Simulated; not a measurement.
# A low-energy model for Tl2WCl6 (started from the K2PtCl6 type) (Fm-3m): bands, U and J, part 2 of 2

Wanted: the parameters of a Hubbard-Kanamori model for Tl2WCl6 (started from the K2PtCl6 type) (Fm-3m).

Non-magnetic LDA, then constrained RPA, plane waves, PAW.

So far: Set-up; LDA bands and orbital weights.

The structure was built from a prototype and need not be the compound's stable phase.

**3. Constrained RPA: W t2g, bands v1 to c2, 2×2×2 mesh, medium accuracy**

Constrained RPA screens the interaction with every transition except those inside the target bands, which a later many-body model would treat itself.

This step: constrained RPA on LDA, plane waves, PAW.

Contents of input.yaml:

```yaml
crystal:
  lattice:
    - [4.71728927, 0.0, 4.71728927]
    - [4.71728927, 4.71728927, 0.0]
    - [0.0, 4.71728927, 4.71728927]
  atoms:
    - { symbol: Tl, position: [0.25, 0.25, 0.25] }
    - { symbol: Tl, position: [0.75, 0.75, 0.75] }
    - { symbol: W, position: [0.0, 0.0, 0.0] }
    - { symbol: Cl, position: [0.2471839755, 0.2471839755, 0.7528160245] }
    - { symbol: Cl, position: [0.7528160245, 0.7528160245, 0.2471839755] }
    - { symbol: Cl, position: [0.2471839755, 0.7528160245, 0.2471839755] }
    - { symbol: Cl, position: [0.7528160245, 0.2471839755, 0.7528160245] }
    - { symbol: Cl, position: [0.7528160245, 0.2471839755, 0.2471839755] }
    - { symbol: Cl, position: [0.2471839755, 0.7528160245, 0.7528160245] }
kpoints:
  mp_grid: { grid: [4, 4, 4] }
hamiltonian:
  xc: lda
scf:
  occupations: { method: gaussian, width: 0.08 }
  n_extra_bands: 19
  max_iter: 150
  lower_state_search: "off"
output:
  crpa:
    kmesh: [2, 2, 2]
    target_bands: [v1, c2]
    projections: [{ species: W, l: d, shell: 5, orbitals: [dxz, dyz, dxy] }]
  local_orbitals:
    kmesh: [4, 4, 4]
    orbitals: [{ species: W, l: d, shell: 5, orbitals: [dxz, dyz, dxy] }]
    window: { bands: [v1, c2] }
    seedname: lo
```

The run is started by

```console
$ dft run input.yaml --threads 4 --pin off --max-ram 14745MiB --backend cpu --events-out ev --progress --plain --runs-dir out
```

Numbers of over 12 decimals in the logs are rounded to 6 here.

Log:

```text
[...]
Crystal: 9 atoms, lattice volume = 209.946 Å³
Basis set: ecut = 420 eV, 4111 PW (Γ)
Bands: 60, of which v1, the nominal top of the filled ones, is band 41 counted from 1 (40 counted from 0)
Symmetry: 48 space group operations
[...]
k-points: 8 of 64
[...]
SCF iter   1: F=—  HF=-38695.247592 eV  |F-HF|=—  |Δ(HF+E_count)|=         —  Δρ=8.19e-3  dr2=2.24e-1  ethr=1.77e-3  ⟨swp⟩=5.8  Hψ=2058  notcnv=0  defer=57
[...]
SCF iter   9: F=-38695.193542 eV  HF=-38695.193542 eV  |F-HF|=8.88e-10  |Δ(HF+E_count)|=   6.30e-9  Δρ=1.20e-6  dr2=6.23e-9  ethr=1.22e-10  ⟨swp⟩=11.1  Hψ=1777  notcnv=0
SCF 1 converged in 9 iterations: F = -38695.193542 eV  dr2 = 6.23e-9
[...]
NSCF: frozen V_eff on 11 k-points
[...]
cRPA screening: q 1/8
cRPA screening: q 2/8
cRPA screening: q 6/8 (q-point 4)
SCF converged after 9 iterations
Free energy (F): -38695.193542 eV
[...]
Internal energy: -38695.153083 eV  (E = F + TS)
E sigma→0 (E₀):  -38695.173312 eV
Entropy (-TS):   -0.040459 eV (-4.495 meV/atom)
Fermi energy:    7.538007 eV
[...]
--- Band table (eV; the first three rows and the last of 8) ---
  k-point 0: bands = [... 37 lower, 4.9195, 4.9195, 4.9195, 7.0738, 7.0738, 7.0738, 11.3927, 11.3927, ... 15 higher]
  k-point 1: bands = [... 37 lower, 4.6803, 4.6803, 4.7541, 7.3100, 7.3402, 7.3402, 10.7369, 10.9543, ... 15 higher]
  k-point 2: bands = [... 37 lower, 4.5038, 4.5038, 4.6459, 7.5685, 7.5700, 7.5700, 9.5567, 9.8163, ... 15 higher]
  k-point 7: bands = [... 37 lower, 4.4647, 4.7621, 4.7621, 7.7807, 7.7807, 8.0691, 9.7671, 9.9058, ... 15 higher]
--- cRPA (band scheme, projected local orbitals): target bands 41..43 (1-based), 3 Wannier function(s), 2×2×2 mesh, 86 bands' worth read of 91 solved, ecut_chi 136.0 eV, v(q+G=0) probe_charge, pair densities all_electron ---
  bands read: the sum over 86 bands ends inside a degenerate multiplet in 1 slot, whose members it reads at an even weight; the widest, k=0: bands 86 to 87 (counted from 1) at 1/2 each
  χ-basis size per q: N_G = 740..754
  window electrons = 2.0000, filled by tetrahedron_uncorrected; constrained ε̄⁻¹(q = 0, 0) head = 0.173003; min gauge Gram eig = 0.6014
  Kanamori averages over each shell's own Wannier functions (sites counted from 0, functions from 1):
    Site 2, 5D, 3 of 5 d orbitals (Wannier functions 1, 2, 3; wannier90's mr 2, 3, 5):
      screened: U = 2.3331 eV, U' = 1.8282 eV, J = 0.2191 eV
      screened, to within: U = 4.5e-3 eV, U' = 4.5e-3 eV, J = 4.6e-4 eV
      bare: V = 9.5483 eV, V' = 8.8089 eV, J = 0.3160 eV
  Hermiticity witness max|P − P†| over intra, direct and exchange elements: 8.88e-15 eV (screened), 1.34e-26 eV (bare)
  Reality witness max|Im| over intra, direct and exchange elements: 3.93e-17 eV (screened), 1.69e-16 eV (bare)
```

Elapsed: 20 s, on 4 threads of Arm Neoverse V2, shared host; peak memory 1 GiB.

This step gave:

```yaml
u: 2.333 eV
u_prime_inter_orbital: 1.828 eV
j: 0.2191 eV
bare_v: 9.548 eV
bare_j: 0.3160 eV
stated_bound_on_u: 0.004426 eV
u_over_bare_v: 0.2444
electrons_in_the_window: 2.000
head_of_the_constrained_inverse_dielectric_matrix: 0.1730
least_eigenvalue_of_the_projection_s_overlap: 0.6014
target_functions: 3
bands_in_the_sums: 86
r_m_s_miss_of_the_model_bands: 0.002205 eV
width_of_the_target_bands: 0.9968 eV
weight_of_the_projected_orbitals_in_the_window: 0.6994
```

On the W t2g shell, screening brings the on-site interaction from 9.5 eV down to U = 2.33 eV.

Kanamori averages over each shell's functions. Crpa shells, by row:

```csv
site,element,shell,orbitals,U (eV),U' (eV),J (eV),bare V (eV),bare V' (eV),bare J (eV),bound on U (eV)
3,W,5D,3,2.333,1.828,0.2191,9.548,8.809,0.316,0.004426
```

Density-density elements U_iijj, eV. U matrix, by row:

| orbital | W3 dxz | W3 dyz | W3 dxy |
| --- | --- | --- | --- |
| W3 dxz | 2.333 | 1.828 | 1.828 |
| W3 dyz | 1.828 | 2.333 | 1.828 |
| W3 dxy | 1.828 | 1.828 | 2.333 |

Exchange elements U_ijji, eV. J matrix, by row:

| orbital | W3 dxz | W3 dyz | W3 dxy |
| --- | --- | --- | --- |
| W3 dxz | - | 0.219 | 0.219 |
| W3 dyz | 0.219 | - | 0.219 |
| W3 dxy | 0.219 | 0.219 | - |

Projected local orbitals of the target window. The electronic bands at the labelled points (eV, zero at the Fermi level; # counts the bands kept):

```
    point     #1     #2     #3
        Γ  -0.46  -0.46  -0.46
  halfway  -0.35   0.03   0.03
        X  -0.09   0.53   0.53
  halfway  -0.05   0.51   0.52
        U   0.04   0.42   0.46
jump to K   0.04   0.42   0.46
  halfway  -0.11  -0.10  -0.08
        Γ  -0.46  -0.46  -0.46
  halfway  -0.23  -0.20  -0.20
        L   0.03   0.03   0.03
  halfway   0.11   0.13   0.31
        W   0.24   0.24   0.53
  halfway   0.01   0.46   0.53
        X  -0.09   0.53   0.53
```

The same for Kohn-Sham, solved directly:

| point | #1 | #2 | #3 |
| --- | --- | --- | --- |
| Γ | -0.46 | -0.46 | -0.46 |
| X | -0.09 | 0.53 | 0.53 |
| U | 0.04 | 0.42 | 0.46 |
| K | 0.04 | 0.42 | 0.46 |
| Γ | -0.46 | -0.46 | -0.46 |
| L | 0.03 | 0.03 | 0.03 |
| W | 0.24 | 0.24 | 0.53 |
| X | -0.09 | 0.53 | 0.53 |

The first set of electronic bands as a text plot (rows in eV):

```
    0.5 |           *****                                ********
    0.5 |               ***                                   *
    0.4 |         **     **                             *    *
    0.4 |                  *                           *    *
    0.3 |                  *
    0.3 |        *          *                         *    *
    0.3 |                   *                             *
    0.2 |                                            *   *
    0.2 |       *            **                        **  *
    0.1 |                    **                     * **
    0.1 |                                          * **     *
    0.1 |                 *****                   ***        *
    0.0 |      *         *     *                **
    0.0 |              **                      *              *
   -0.1 |             *         *             *                **
   -0.1 |    **     **          *            *
   -0.2 |         **             *           *
   -0.2 |                        *          *
   -0.2 |        *               *          *
   -0.3 |   *   *                 **       *
   -0.3 |                         **       *
   -0.4 |  *   *                    *     *
   -0.4 |    **                     *    *
   -0.4 |****                        ****
         Γ           X  U|K            Γ         L        W     X
```

Onsite levels, by row:

```csv
orbital,level less Fermi level (eV)
W3 dxz,0.0955
W3 dyz,0.0955
W3 dxy,0.0955
```

Largest distinct elements between sites. Hoppings, by row:

```csv
from,to,cell,distance (Å),t (eV)
W3 dyz,W3 dyz,0 0 1,6.671,-0.106
W3 dyz,W3 dyz,0 -1 0,6.671,-0.0239
W3 dxy,W3 dxy,-1 1 1,9.435,0.0099
W3 dxz,W3 dxz,0 -2 2,13.34,-0.0066
W3 dxy,W3 dxy,-1 1 -1,9.435,0.0052
W3 dyz,W3 dyz,1 1 -2,11.55,0.0022
W3 dyz,W3 dxy,-1 0 0,6.671,-0.0018
W3 dxy,W3 dyz,-2 0 0,13.34,0.0014
W3 dyz,W3 dxz,0 -1 -1,11.55,0.0013
W3 dxy,W3 dxy,1 2 -2,14.92,-6.00e-4
W3 dyz,W3 dxy,-2 1 1,11.55,-4.00e-4
W3 dxz,W3 dxz,-3 1 1,16.34,-2.00e-4
```

**4. What came out**

```yaml
w_t2g: U 2.33 eV, U′ 1.83 eV, J 0.22 eV, bare V 9.5 eV
method: constrained RPA on non-magnetic LDA, 2×2×2 mesh, static; search for lower states off
```

In words: For W t2g, screening cuts the on-site interaction from 9.55 eV to 2.33 eV. U − 2J differs from U′ by +0.07 eV, so the Kanamori relation holds well. U is 2.3 times the width of the target bands. The parent state is non-magnetic and the interaction static (zero frequency); U depends on the window and the orbitals, so it belongs to this model alone. The bands cross the Fermi level under this constraint, which need not be the crystal's state: magnetic order, correlation or a lattice distortion may open a gap. Spin-orbit coupling, which is strong for atoms this heavy, is left out. Coarse meshes can leave U off its limit, most where the target bands are metallic.

[Paths, hosts, dates, memory and timing lines, banners, echoed tables and standing remarks are left out of the program output.]

[Logs are printed without paths, hosts, clocks, repeated set-up lines and the standing remarks that a program may print on its own settings, such as how far it seeks lower states.]

[Runs of the session that timed out or met a known fault of the program may be left out.]

[Hosts, paths, dates, database ids (printed as entryN), source tags and the programs' standing remarks are cut or masked in the printed files.]
